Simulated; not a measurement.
Bond stretch in AsH, singlet (an excited spin state: the ground state is a triplet).

- CASSCF(6,5)/cc-pVTZ
- NEVPT4(SD) = FIC NEVPT4(SD) on CASSCF(6,5)/cc-pVTZ, cores with 3d frozen
- FCI = full CI/cc-pVTZ, cores with 3d frozen run with an electronic-structure code

Energies relative to the lowest point of each curve between 1.25 and 1.80 Å, where full CI is lowest, in kJ/mol:

```tsv
R / Å	CASSCF(6,5)	NEVPT4(SD)
1.09	364.1	355.6
1.31	65.7	60.0
1.36	37.7	33.0
1.44	11.1	8.1
1.46	7.2	4.7
1.51	1.3	0.0
1.71	14.9	19.0
1.89	52.5	61.7
2.01	81.6	94.3
2.40	169.3	192.2
2.64	208.6	236.4
4.36	274.2	311.0
```

What does FCI give at the same points?

1.09: 354.6; 1.31: 59.4; 1.36: 32.6; 1.44: 7.9; 1.46: 4.5; 1.51: 0.0; 1.71: 19.5; 1.89: 62.6; 2.01: 95.5; 2.40: 194.1; 2.64: 238.7; 4.36: 312.7 (kJ/mol).

The scan ran from 1.09 to 5.09 Å; beyond the distances shown full CI changes its symmetry label. Also computed but left out beside FCI, since their determinant holds another spin at the minimum (<S²> over 0.7 above the pure value): UHF, UMP2, UCCSD, UCCSD(T), UKS-B3LYP, UKS-CAM-B3LYP, UKS-PBE, UKS-B3LYP/6-31G*, UMP2/3-21G, UKS-M06-2X/6-31G*, UHF/STO-3G.
